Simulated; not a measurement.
Job for the program: R-BLYP/def2-TZVPP on C2H6BBr (SMILES CCBBr), a point of a torsion scan.

Input for the program:
```yaml
crystal:
  periodic: [false, false, false]
  atoms:
    - {symbol: C, position_ang: [-0.81686790, 0.73177247, -0.07524444]}
    - {symbol: C, position_ang: [-0.25486412, -0.69266429, -0.14319783]}
    - {symbol: B, position_ang: [1.28110805, -0.82428831, 0.17509692]}
    - {symbol: Br, position_ang: [1.94999404, -2.38578127, 0.94097806]}
    - {symbol: H, position_ang: [-0.74451178, 1.12088092, 0.93794817]}
    - {symbol: H, position_ang: [-1.86337098, 0.74736227, -0.37164689]}
    - {symbol: H, position_ang: [-0.26241844, 1.39591949, -0.73435635]}
    - {symbol: H, position_ang: [-0.40392694, -1.06457383, -1.16657874]}
    - {symbol: H, position_ang: [-0.86639425, -1.34436780, 0.48923422]}
    - {symbol: H, position_ang: [2.04346234, 0.03183531, -0.07119022]}
basis:
  gaussian:
    orbitals: def2-TZVPP
hamiltonian:
  xc: {name: BLYP}
scf: {lower_state_search: off}
```

Output:

```
WARN dft: RAYON_NUM_THREADS=1 ignored (pool sized by the plan → 1); use --threads N
Functional definition: BLYP
these checks for a lower state are left out or cut short: stability, starts, cluster_reference, orbital_swaps, neighbouring_geometries, increment
integrals: 0.14 GiB planned
1259 factors; their error is unknown
mean field: 1.02 GiB planned
mean field evaluation 1: about -72878.9551 eV, gradient 8.2e1 eV
mean field evaluation 2: about -72819.1088 eV, gradient 1.6e2 eV
mean field evaluation 4: about -72895.1718 eV, gradient 7.8e0 eV
mean field evaluation 8: about -72895.3340 eV, gradient 2.4e-1 eV
mean field evaluation 16: about -72895.2862 eV, gradient 3.3e-4 eV
mean field -72895.28620159 eV, -2678.8523577090 hartree, gradient 1.2e-6 eV, S^2 0.000000; 0 other end points of the search recorded, 0 dependent functions left out
reference -72895.28656957 eV, -2678.8523712318 hartree; 29, 29 occupied and 196, 196 virtual orbitals, 1259 factors
Total energy: -72895.28656957 eV, -2678.8523712318 hartree
Checks for a lower state left out: stability, starts, cluster_reference, orbital_swaps, neighbouring_geometries, increment
```

Self-consistency was reached.

Cost: about 2.1 core-seconds (a rough figure).
